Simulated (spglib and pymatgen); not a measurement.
```cif
data_Ga16Ge8Na16S48
_chemical_formula_sum 'Na16 Ga16 Ge8 S48'
_space_group_name_H-M_alt 'Fdd2'
_space_group_IT_number 43
_space_group_name_Hall 'F 2 -2d'
_cell_length_a 12.62421
_cell_length_b 23.00122
_cell_length_c 7.38838
_cell_angle_alpha 90.000
_cell_angle_beta 90.000
_cell_angle_gamma 90.000
loop_
_space_group_symop_operation_xyz
  'x, y, z'
  '-x, -y, z'
  '-x+1/4, y+3/4, z+3/4'
  'x+1/4, -y+3/4, z+3/4'
  'x, y+1/2, z+1/2'
  '-x, -y+1/2, z+1/2'
  '-x+1/4, y+1/4, z+1/4'
  'x+1/4, -y+1/4, z+1/4'
  'x+1/2, y, z+1/2'
  '-x+1/2, -y, z+1/2'
  '-x+3/4, y+3/4, z+1/4'
  'x+3/4, -y+3/4, z+1/4'
  'x+1/2, y+1/2, z'
  '-x+1/2, -y+1/2, z'
  '-x+3/4, y+1/4, z+3/4'
  'x+3/4, -y+1/4, z+3/4'
loop_
_atom_site_label
_atom_site_type_symbol
_atom_site_symmetry_multiplicity
_atom_site_Wyckoff_symbol
_atom_site_fract_x
_atom_site_fract_y
_atom_site_fract_z
_atom_site_occupancy
Na1 Na 16 b 0.08255 0.29523 0.08978 1
Ga1 Ga 16 b 0.13646 0.13385 0.30448 1
Ge1 Ge 8 a 0.00000 0.00000 0.33294 1
S1 S 16 b 0.04639 0.07454 0.50913 1
S2 S 16 b 0.06113 0.13675 0.02311 1
S3 S 16 b 0.10882 0.22786 0.40999 1
```

Question: Do the factor-group analysis of the Γ-point phonons.

Answer: Point group mm2, 22 atoms in the primitive cell, 66 modes. Γ = 16A1 + 16A2 + 17B1 + 17B2. Acoustic: A1 + B1 + B2. IR active: 15A1 + 16B1 + 16B2. Raman active: 15A1 + 16A2 + 16B1 + 16B2. Silent: none. (Labels as in phonopy's character tables, standard setting.)

Question: State what symmetry allows for the dielectric, piezoelectric and elastic tensors.

Answer: 
| Item | Value |
|---|---|
| Point group | mm2 |
| Centre of inversion | no |
| Chiral (Sohncke) group | no |
| Spontaneous polarisation | allowed, components z |
| Dielectric tensor | 3 independent; non-zero ε11, ε22, ε33 |
| Piezoelectric tensor | 5 independent; non-zero d15, d24, d31, d32, d33 |
| Elastic tensor | 9 independent; non-zero C11, C12, C13, C22, C23, C33, C44, C55, C66 |

(Cartesian frame: a along x, b in the xy plane; Voigt indices.)

Coordinates from mp-1190388 of the Materials Project (computed, not measured). Worked out with spglib and pymatgen to 0.01 Å.
